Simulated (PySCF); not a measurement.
Zr(OH)3(NH2) (H₅NO₃Zr), SMILES [OH][Zr]([OH])([NH2])[OH], multiplicity 1. Geometry: PBE-D3(BJ)/def2-SVP. The spin state was assumed, not searched. The structure was generated by enumeration; whether it is a known compound was not checked. The def2 effective core potentials stand for the cores of Zr; spin–orbit coupling is left out. One conformer was computed; it need not be the lowest.

All values below come from PBE-D3(BJ)/def2-SVP (PySCF).

Harmonic wavenumbers (cm⁻¹): 115, 151, 152, 154, 157, 169, 245, 246, 261, 261, 295, 324, 432, 458, 624, 680, 687, 698, 1452, 3453, 3543, 3857, 3866, 3868. Rotational constants (GHz): 2.786, 2.722, 2.578; symmetry number 1.

Task: Work out the zero-point energy and the ideal-gas rigid-rotor harmonic-oscillator thermochemistry at 298.15 K and 1 atm.

Result: ZPE = ½ Σ hcν = ½ × 26145 cm⁻¹ = 37.38 kcal/mol. H − E(el) = 44.55 kcal/mol. Entropy in cal/(mol K): translation 41.09, rotation 27.20, vibration 28.75, total 97.04. G − E(el) = 15.62 kcal/mol. Cp = 36.07 cal/(mol K). Modes under 150 cm⁻¹ make the vibrational entropy uncertain.
